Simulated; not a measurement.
Positional isomers: trisilane methoxy. All species are isolated molecules in the gas phase. One relaxed conformer stands for each flexible species; it need not be the lowest. Strings in code marks are SMILES.

Quantity: electronic energy of isomers of CH10OSi3 relative to `CO[SiH2][SiH2][SiH3]` (C–O–Si–Si torsion 179°, O–Si–Si–Si torsion -42°), in kJ/mol.

Case: `CO[SiH]([SiH3])[SiH3]` (C–O–Si–Si torsion 180°). Geometry of `CO[SiH]([SiH3])[SiH3]` (neutral, multiplicity 1, Å):

```xyz
15

C      2.3364    -0.1786     0.4131
O      1.2258    -0.6244    -0.3461
Si    -0.1044     0.3349    -0.5767
Si    -1.6011    -0.8767    -1.8828
Si    -1.1079     0.9477     1.4446
H      3.0962    -0.9615     0.3977
H      2.0529     0.0164     1.4541
H      2.7638     0.7373    -0.0114
H      0.2880     1.5951    -1.2762
H     -2.7975    -0.0335    -2.1418
H     -0.9984    -1.2682    -3.1815
H     -2.0325    -2.0996    -1.1598
H     -0.1809     1.7117     2.3207
H     -1.5671    -0.2545     2.1872
H     -2.2873     1.8043     1.1529
```

Task: Give the electronic energy of isomers of CH10OSi3 relative to `CO[SiH2][SiH2][SiH3]` (C–O–Si–Si torsion 179°, O–Si–Si–Si torsion -42°) at the level frozen-core MP2/cc-pVTZ // ωB97X-D3(BJ)/def2-TZVP.

Result: 10.18 kJ/mol.
